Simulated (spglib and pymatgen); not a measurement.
# BaRhO3 in P6₃/mmc

```cif
data_Ba4O12Rh4
_chemical_formula_sum 'Ba4 Rh4 O12'
_space_group_name_H-M_alt 'P63/mmc'
_space_group_IT_number 194
_space_group_name_Hall '-P 6c 2c'
_cell_length_a 5.77151
_cell_length_b 5.77151
_cell_length_c 9.65416
_cell_angle_alpha 90.000
_cell_angle_beta 90.000
_cell_angle_gamma 120.000
loop_
_atom_site_label
_atom_site_type_symbol
_atom_site_symmetry_multiplicity
_atom_site_Wyckoff_symbol
_atom_site_fract_x
_atom_site_fract_y
_atom_site_fract_z
_atom_site_occupancy
Ba1 Ba 2 c 0.33333 0.66667 0.25000 1
Ba2 Ba 2 a 0.00000 0.00000 0.00000 1
Rh1 Rh 4 f 0.66667 0.33333 0.11350 1
O1 O 6 h 0.36554 0.18277 0.25000 1
O2 O 6 g 0.50000 0.50000 0.50000 1
```

How many optical modes are there at Γ, of which symmetry, and which show in IR and Raman spectra?

Point group 6/mmm, 20 atoms in the primitive cell, 60 modes. Γ = 2A1g + A2g + 3B1g + 2E1g + 4E2g + A1u + 6A2u + 2B1u + 5B2u + 8E1u + 6E2u. Acoustic: A2u + E1u. IR active: 5A2u + 7E1u. Raman active: 2A1g + 2E1g + 4E2g. Silent: A2g + 3B1g + A1u + 2B1u + 5B2u + 6E2u. (Labels as in phonopy's character tables, standard setting.)

Coordinates from mp-7685 of the Materials Project (computed, not measured). Worked out with spglib and pymatgen to 0.01 Å.
